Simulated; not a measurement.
Seven cases of bond dissociation energy with Al to Br (electronic energies, kcal/mol); geometries: B3LYP-D3(BJ)/def2-TZVP. The cases were drawn at random from those of this class that have a high level and all functionals, leaving out states under which another spin lies or may lie. Left out are anions, K, Ca, elements past Kr, ionisation of Li, Na and Mg, pi-pi* triplets of linear molecules and other triplets made from a closed-shell parent. Runs that doubt their state, and full CI more than 15 mEh from coupled cluster, are set aside; a case stays where another high level and all functionals remain. AFQMC serves as high level only in triple zeta or larger, with a steady walk, a bar under 0.8 kcal/mol and agreement with other high levels or trials where they ran; where none ran, an unstable determinant or (outside 3d species) a high T1 diagnostic also bars it, so strongly correlated cases are thinned. No case was kept or dropped by the size of a functional's miss. High levels with a bar over 0.5 kcal/mol are left out too, and the seventh case lies inside the range of the six. Affinities count positive where energy is released, gaps as the second state minus the first. PBE is by the program in def2-TZVPD. High levels: P = CCSD(T)/CBS(cc-pV(Q+d)Z,cc-pV(5+d)Z) + [CCSDT(Q) - CCSD(T)]/cc-pV(D+d)Z + core + X2C; Q = CCSD(T)/CBS(cc-pV(Q+d)Z,cc-pV(5+d)Z) + [CCSDT(Q) - CCSD(T)]/cc-pV(T+d)Z + [CCSDTQ - CCSDT(Q)]/cc-pV(D+d)Z + core + X2C; R = CCSD(T)/CBS(cc-pV(Q+d)Z,cc-pV(5+d)Z) + [CCSDT(Q) - CCSD(T)]/cc-pV(T+d)Z + core + X2C; S = CCSD(T)/CBS(cc-pV(T+d)Z,cc-pV(Q+d)Z) + [CCSDT(Q) - CCSD(T)]/cc-pV(D+d)Z + core + X2C; T = CCSD(T)/CBS(cc-pVQZ,cc-pV5Z) + [CCSDT(Q) - CCSD(T)]/cc-pV5Z + [CCSDTQ - CCSDT(Q)]/cc-pVTZ. UHF or UKS for unpaired electrons; spin-orbit terms are left out. Correlated methods leave the cores frozen (noble-gas shells, and filled d and f shells in the p block). Rows without X2C or -DK are non-relativistic. CBS(X,Y): correlation extrapolated as X^-3, Hartree-Fock from the larger set (Q,5: extrapolated as (X+1)exp(-9√X)). A bracket is a step between two methods taken in the basis named. Functionals run without relativity, which enters their misses. '+ core + X2C': CCSD(T) terms for core correlation (cc-pwCVTZ, 1s frozen past Ne) and scalar relativity (cc-pVTZ-DK). For partners of very few electrons the exact lower level stands in for a higher one. Spin-orbit terms, left out, reach several kcal/mol for Br and I, and more for heavier atoms. The T1 diagnostic of H2OSi (O=[SiH2], singlet) reaches 0.025 in the sets run. The UHF reference of C3H5 (C=[C]C, doublet) is spin-contaminated (<S^2> up to 0.16 over the pure value in the sets run).

```tsv
case	PBE	level	high level
BCl3 (trichloroborane, SMILES ClB(Cl)Cl) → BCl2 (SMILES Cl[B]Cl, doublet) + Cl (doublet)	118.6	P	120.8
HBr (bromane, SMILES Br) → Br (doublet) + H (doublet)	93.0	T	93.5
BNH2Cl2 (SMILES NB(Cl)Cl) → BCl2 (SMILES Cl[B]Cl, doublet) + NH2 (SMILES [NH2], doublet)	135.8	P	140.6
CH3Cl (chloromethane, SMILES CCl) → CH2Cl (SMILES [CH2]Cl, doublet) + H (doublet)	102.1	R	106.8
C3H5Cl (2-chloroprop-1-ene, SMILES C=C(C)Cl) → C3H5 (SMILES C=[C]C, doublet) + Cl (doublet)	96.3	S	97.4
H2SiO (oxosilane, SMILES O=[SiH2]) → HSiO (SMILES O=[SiH], doublet) + H (doublet)	80.9	Q	87.8
C3H8S (propane-2-thiol, SMILES SC(C)C) → CH3 (SMILES [CH3], doublet) + C2H5S (SMILES C[CH]S, doublet)	84.8	S	withheld
```

Question: Fit a straight line from PBE to the high level over the first six rows by least squares, predict the seventh, and compare with the calculation.

Answer: Means: PBE 104.45, high level 107.82. Sxx = 1940.7, Sxy = 1934.08, slope 0.9966, intercept +3.72 kcal/mol; residual standard deviation 2.8 kcal/mol. Seventh row: 0.9966·(84.8) +3.72 = 88.2 kcal/mol. The calculation gave 90.5 kcal/mol: the line differs from it by -2.3, PBE itself by -5.7.
